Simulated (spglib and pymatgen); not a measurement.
# Sr₅Pb₃F: one structure

```cif
data_F4Pb12Sr20
_chemical_formula_sum 'Sr20 Pb12 F4'
_space_group_name_H-M_alt 'I4/mcm'
_space_group_IT_number 140
_space_group_name_Hall '-I 4 2c'
_cell_length_a 8.69816
_cell_length_b 8.69816
_cell_length_c 16.09887
_cell_angle_alpha 90.000
_cell_angle_beta 90.000
_cell_angle_gamma 90.000
loop_
_atom_site_label
_atom_site_type_symbol
_atom_site_symmetry_multiplicity
_atom_site_Wyckoff_symbol
_atom_site_fract_x
_atom_site_fract_y
_atom_site_fract_z
_atom_site_occupancy
Sr1 Sr 4 c 0.00000 0.00000 0.00000 1
Sr2 Sr 16 l 0.15943 0.34057 0.15217 1
Pb1 Pb 4 a 0.00000 0.00000 0.25000 1
Pb2 Pb 8 h 0.37378 0.12622 0.00000 1
F1 F 4 b 0.00000 0.50000 0.25000 1
```

Question: Compute the powder pattern for Co Kα radiation (λ = 1.79026 Å).

Answer: Simulated powder pattern, Co Kα, λ = 1.79026 Å (kinematic, ideal powder, no thermal factors, no anomalous dispersion; the 30 strongest lines at most, above 1 %, up to 2θ = 90°):

| 2θ (°) | I/Imax (%) | hkl |
|---|---|---|
| 12.77 | 8.1 | (002) |
| 21.11 | 32 | (112) |
| 25.70 | 15 | (004) |
| 27.39 | 9.2 | (211) |
| 33.02 | 100 | (213) |
| 33.84 | 11 | (220) |
| 35.28 | 25 | (204) |
| 37.98 | 51 | (310) |
| 38.98 | 8.8 | (006) |
| 42.31 | 13 | (215) |
| 42.69 | 12 | (116) |
| 42.98 | 5.7 | (224) |
| 44.07 | 10 | (321) |
| 46.43 | 15 | (314) |
| 48.01 | 13 | (323) |
| 50.48 | 12 | (402) |
| 52.82 | 7.2 | (008) |
| 54.80 | 7.0 | (420) |
| 55.25 | 6.4 | (325) |
| 55.56 | 5.7 | (316) |
| 63.99 | 14 | (406) |
| 66.66 | 8.7 | (336) |
| 66.84 | 11 | (219) |
| 66.89 | 13 | (318) |
| 69.49 | 11 | (514) |
| 70.73 | 14 | (523) |
| 71.20 | 7.4 | (440) |
| 77.10 | 6.0 | (444) |
| 81.61 | 4.8 | (2 1 11) |
| 86.93 | 5.3 | (518) |

Coordinates from mp-1188272 of the Materials Project (computed, not measured). Analysis: spglib and pymatgen, 0.01 Å.
